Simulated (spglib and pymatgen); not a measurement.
## La2MgTiO6 structure problem

Space group P2₁/c (No. 14); a = 5.5845 Å, b = 5.6593 Å, c = 9.6866 Å, α = 90.00°, β = 125.11°, γ = 90.00°

```csv
atom,site,symmetry,x,y,z
La,4e,1,0.2578,0.0393,0.2493
Mg,2c,-1,0.0000,0.0000,0.5000
Ti,2b,-1,0.5000,0.5000,0.5000
O,4e,1,0.1740,0.4775,0.2574
O,4e,1,0.3429,0.2826,0.0458
O,4e,1,0.2619,0.7966,0.0431
```

Which lines does a powder of this crystal give with neutron radiation (λ = 1.5401 Å)?

Simulated powder pattern, neutron, λ = 1.5401 Å (kinematic, ideal powder, no thermal factors, coherent scattering alone; the 30 strongest lines at most, above 1 %, up to 2θ = 90°):

| 2θ (°) | I/Imax (%) | hkl |
|---|---|---|
| 19.25 | 12 | (011) |
| 37.34 | 26 | (120) |
| 37.61 | 31 | (-2 1 1) |
| 37.65 | 31 | (-1 0 4) |
| 39.07 | 100 | (022) |
| 39.40 | 41 | (200) |
| 39.47 | 42 | (-2 0 4) |
| 45.59 | 72 | (-2 2 2) |
| 45.75 | 36 | (004) |
| 49.90 | 17 | (122) |
| 50.18 | 16 | (-2 1 5) |
| 50.27 | 12 | (-3 0 2) |
| 52.43 | 12 | (-1 3 2) |
| 56.65 | 11 | (024) |
| 56.93 | 12 | (-3 1 1) |
| 57.00 | 16 | (-3 1 5) |
| 65.95 | 14 | (040) |
| 66.53 | 21 | (222) |
| 66.62 | 22 | (-2 2 6) |
| 68.31 | 12 | (-1 4 1) |
| 69.87 | 13 | (-2 3 5) |
| 69.99 | 22 | (124) |
| 70.19 | 17 | (-3 2 6) |
| 79.23 | 12 | (302) |
| 79.43 | 11 | (-4 1 7) |
| 83.95 | 13 | (044) |
| 87.72 | 14 | (-4 3 3) |
| 87.95 | 13 | (-1 0 8) |
| 89.00 | 12 | (150) |
| 89.30 | 15 | (-5 1 5) |

Coordinates from mp-6457 of the Materials Project (computed, not measured). Analysis: spglib and pymatgen, 0.01 Å.
